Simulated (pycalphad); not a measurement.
Computed with pycalphad from the COST 507 light-alloy database (1999), at 1 atm. The database dates from 1999; later assessments differ in places, in temperatures and in the compounds included. The system is extrapolated from its subsystems; higher-order compounds may be missing. Phase fractions are per mole of atoms.

**Question.** Give the equilibrium state of Mg-0.42Zn-0.57Cu-0.95Al (at.%) at 830 K.

**Answer.** 
```
T = 830.00 K, P = 101325 Pa, N = 1 mol of atoms
G = -36256 J/mol, H = 15372 J/mol, S = 62.20 J/(mol K)  (SER reference)
chemical potentials (J/mol): Mg -35627, Zn -81030, Cu -74633, Al -58370
phase             fraction      x(Mg)      x(Zn)      x(Cu)      x(Al)
HCP_A3              0.9135     0.9908     0.0020   0.000176     0.0069
LIQUID              0.0865     0.8726     0.0270     0.0640     0.0364
```

**Question.** Give the equilibrium state of Mg-0.42Zn-0.57Cu-0.95Al (at.%) at 490 K.

**Answer.** HCP_A3, fraction 0.981, with 0.36 Zn, <0.01 Cu, 0.36 Al at.%; LAVES_C36, fraction 0.019, with 3.7 Zn, 30.7 Cu, 32.2 Al at.%.

Database names, with the compositions (at.%) that they take in these runs: LAVES_C36: Cu 29-34 Al 29-34 Mg 33 Zn 4. HCP_A3 is hcp.
